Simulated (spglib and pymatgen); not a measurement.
The cell below is in an arbitrary setting: basis, origin, orientation and order of atoms are not standard.

```cif
data_Al12Fe2
_chemical_formula_sum 'Al12 Fe2'
_space_group_name_H-M_alt 'P 1'
_space_group_IT_number 1
_cell_length_a 8.68812
_cell_length_b 4.87554
_cell_length_c 11.38810
_cell_angle_alpha 119.218
_cell_angle_beta 139.722
_cell_angle_gamma 90.000
loop_
_space_group_symop_operation_xyz
  'x, y, z'
loop_
_atom_site_label
_atom_site_type_symbol
_atom_site_fract_x
_atom_site_fract_y
_atom_site_fract_z
_atom_site_occupancy
Al1 Al 0.89154 0.37165 0.09784 1
Al2 Al 0.42193 0.49429 0.97705 1
Al3 Al 0.32220 0.07711 0.62732 1
Al4 Al 0.96870 0.07711 0.27382 1
Al5 Al 0.86897 0.65993 0.92409 1
Al6 Al 0.78615 0.49429 0.34127 1
Al7 Al 0.50475 0.65993 0.55987 1
Al8 Al 0.19390 0.37165 0.09784 1
Al9 Al 0.09700 0.78257 0.80330 1
Al10 Al 0.46870 0.07711 0.27382 1
Al11 Al 0.39936 0.78257 0.80330 1
Al12 Al 0.82220 0.07711 0.62732 1
Fe1 Fe 0.93376 0.15373 0.48888 1
Fe2 Fe 0.35714 0.00049 0.41226 1
```

Problem. What is the symmetry of this crystal? Give space group, standard cell and sites.

Solution. Orthorhombic, point group mmm, Pearson symbol oS28; the primitive cell holds 14 atoms. Sites, in one of the equivalent choices of origin:

Space group Cmcm (No. 63); a = 7.3624 Å, b = 6.3936 Å, c = 8.6881 Å, α = β = γ = 90.00°

| atom | site | symmetry | x | y | z |
|---|---|---|---|---|---|
| Al | 8e | 2.. | 0.3233 | 0.0000 | 0.0000 |
| Al | 8f | m.. | 0.0000 | 0.1473 | 0.0988 |
| Al | 8g | ..m | 0.3179 | 0.2914 | 0.2500 |
| Fe | 4c | m2m | 0.0000 | 0.4617 | 0.2500 |

Structure: Materials Project mp-570001, relaxed with DFT. Analysis: spglib and pymatgen, 0.01 Å.
